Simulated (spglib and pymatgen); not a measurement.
# NdNiP: a form to analyse

```yaml
crystal:
  lattice:
    - [3.94807, 0.00000, 0.00000]
    - [-1.97404, 3.41913, 0.00000]
    - [0.00000, 0.00000, 16.21994]
  atoms:
    - { symbol: Nd, position: [0.00000, 0.00000, 0.00000] }
    - { symbol: Nd, position: [0.00000, 0.00000, 0.50000] }
    - { symbol: Nd, position: [0.00000, 0.00000, 0.75000] }
    - { symbol: Nd, position: [0.00000, 0.00000, 0.25000] }
    - { symbol: Ni, position: [0.66667, 0.33333, 0.87497] }
    - { symbol: Ni, position: [0.33333, 0.66667, 0.12503] }
    - { symbol: Ni, position: [0.33333, 0.66667, 0.37497] }
    - { symbol: Ni, position: [0.66667, 0.33333, 0.62503] }
    - { symbol: P, position: [0.66667, 0.33333, 0.37514] }
    - { symbol: P, position: [0.33333, 0.66667, 0.62486] }
    - { symbol: P, position: [0.33333, 0.66667, 0.87514] }
    - { symbol: P, position: [0.66667, 0.33333, 0.12486] }
```

Task: Give it as an XYZ file.

Result: 
```xyz
12
Lattice="3.9481 0.0000 0.0000 -1.9740 3.4191 0.0000 0.0000 0.0000 16.2199" Properties=species:S:1:pos:R:3 pbc="T T T"
Nd     0.0000     0.0000     0.0000
Nd     0.0000     0.0000     8.1100
Nd     0.0000     0.0000    12.1650
Nd     0.0000     0.0000     4.0550
Ni     1.9740     1.1397    14.1920
Ni     0.0000     2.2794     2.0280
Ni     0.0000     2.2794     6.0820
Ni     1.9740     1.1397    10.1379
P      1.9740     1.1397     6.0847
P      0.0000     2.2794    10.1352
P      0.0000     2.2794    14.1947
P      1.9740     1.1397     2.0252
```

Coordinates from mp-1102901 of the Materials Project (computed, not measured). Worked out with spglib and pymatgen to 0.01 Å.
